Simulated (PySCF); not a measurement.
Gas-phase reaction: 3 BH2F ⇌ B2H6 + 2 F + BF

Method: PySCF energies plus ideal-gas RRHO corrections (1 bar). † marks an energy on the PBE0/def2-TZVP geometry and frequencies. MP2 freezes the core. Open shells (unrestricted): F (multiplicity 2); the rest are closed-shell singlets. Spin-orbit splitting is ignored; it lowers the true energy and changes the entropy of F. BH2F: computed as isolated molecules; such fragments, hydroxides, amides, oligomers or adducts are transient or little studied in the gas. MP2 isn't extrapolated to the basis-set limit.

M06-2X/def2-TZVP† gives ΔH°(298 K) = 1031 kJ.

What do BLYP/def2-TZVP†, MP2/def2-SVP†, MP2/def2-TZVPP† give?

BLYP/def2-TZVP†: 1045 kJ; MP2/def2-SVP†: 1054 kJ; MP2/def2-TZVPP†: 1063 kJ. For scale, ΔH°(298 K) is 1031 kJ at this level, 1009 kJ at ωB97M-V/def2-TZVP†, and runs from 833 to 1142 kJ over the 20 levels computed.
